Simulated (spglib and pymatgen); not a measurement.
Space group C2/m (No. 12); a = 19.9689 Å, b = 19.0634 Å, c = 6.3584 Å, α = γ = 90.00°, β = 90.75°

```csv
atom,site,symmetry,x,y,z
Ta,4h,2,0.5000,0.1096,0.5000
Ta,8j,1,0.3331,0.3904,0.0208
Br,4i,m,0.1157,0.0000,0.1976
Br,8j,1,0.1119,0.1899,0.2162
Br,8j,1,0.0667,0.0983,0.7481
Br,8j,1,0.2780,0.3100,0.2569
Br,4i,m,0.2177,0.0000,0.7594
Br,8j,1,0.0999,0.4018,0.2760
Br,8j,1,0.2668,0.0979,0.2111
Br,8j,1,0.4449,0.1902,0.2600
Br,4i,m,0.4491,0.0000,0.2768
```

Q: Do the factor-group analysis of the Γ-point phonons.

A: Point group 2/m, 36 atoms in the primitive cell, 108 modes. Γ = 28Ag + 26Bg + 25Au + 29Bu. Acoustic: Au + 2Bu. IR active: 24Au + 27Bu. Raman active: 28Ag + 26Bg. Silent: none. (Labels as in phonopy's character tables, standard setting.)

Coordinates from mp-1203015 of the Materials Project (computed, not measured). By spglib and pymatgen, symprec 0.01 Å.
